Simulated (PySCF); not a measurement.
Gas-phase reaction: 2 SiO(OH)₂ + 2 HO₂ → 2 SiH₃ + 5 O₂

Energies from PySCF, thermal terms from the rigid-rotor harmonic-oscillator model, ideal gas at 1 bar. † marks an energy on the PBE0/def2-TZVP geometry and frequencies; other levels use their own. Open shells (unrestricted): HO₂ (multiplicity 2), SiH₃ (multiplicity 2), O₂ (multiplicity 3); the rest are closed-shell singlets. SiO(OH)₂: computed as isolated molecules; such fragments, hydroxides, amides, oligomers or adducts are transient or little studied in the gas. The harmonic model lacks anharmonicity and excited electronic states, which grow with temperature; levels with a mode under 35 cm⁻¹ are left out. Internal rotation in SiO(OH)₂ is treated as a harmonic vibration of one conformer, which makes the entropy rough.

ΔH° and ΔS° at 298 K: PBE/def2-SVP 1562 kJ, 412 J/K; PBE0/def2-SVP† 1598 kJ, 418 J/K; r2SCAN/def2-TZVP† 1774 kJ, 418 J/K; LDA/def2-TZVP† 2003 kJ, 418 J/K; ωB97X-V/def2-TZVP† 1811 kJ, 418 J/K.

Question: With the heat capacities included, give log10 K (1 bar) at 600, 1200, 1400, 1800, 2000 K from PBE/def2-SVP, PBE0/def2-SVP†, r2SCAN/def2-TZVP†, LDA/def2-TZVP†, ωB97X-V/def2-TZVP†.

Answer: 
| T (K) | PBE/def2-SVP | PBE0/def2-SVP† | r2SCAN/def2-TZVP† | LDA/def2-TZVP† | ωB97X-V/def2-TZVP† |
|---|---|---|---|---|---|
| 600 | -114.5 | -117.3 | -132.6 | -152.5 | -135.8 |
| 1200 | -46.8 | -48.0 | -55.6 | -65.6 | -57.2 |
| 1400 | -37.1 | -38.1 | -44.6 | -53.2 | -46.0 |
| 1800 | -24.3 | -25.0 | -30.0 | -36.7 | -31.1 |
| 2000 | -19.8 | -20.4 | -25.0 | -30.9 | -25.9 |
